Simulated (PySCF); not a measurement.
Gas-phase reaction: SbF3 + 3 HF = SbH3 + 3 F2

Computed with PySCF and rigid-rotor harmonic-oscillator thermochemistry at 1 bar. † marks an energy on the PBE0/def2-TZVP geometry and frequencies. All species are closed-shell singlets. B3LYP is the form with VWN-RPA correlation. Sb: scalar-relativistic def2 core potential, no spin-orbit coupling.

BLYP/def2-TZVP† gives ΔH°(298 K) = 1659 kJ.

What do B3LYP/def2-TZVP†, ωB97M-V/def2-TZVP†, PBE/def2-TZVP† give?

B3LYP/def2-TZVP†: 1720 kJ; ωB97M-V/def2-TZVP†: 1738 kJ; PBE/def2-TZVP†: 1660 kJ. For scale, ΔH°(298 K) is 1659 kJ at this level, 1738 kJ at ωB97M-V/def2-TZVP†, and runs from 1404 to 1853 kJ over the 18 levels computed.
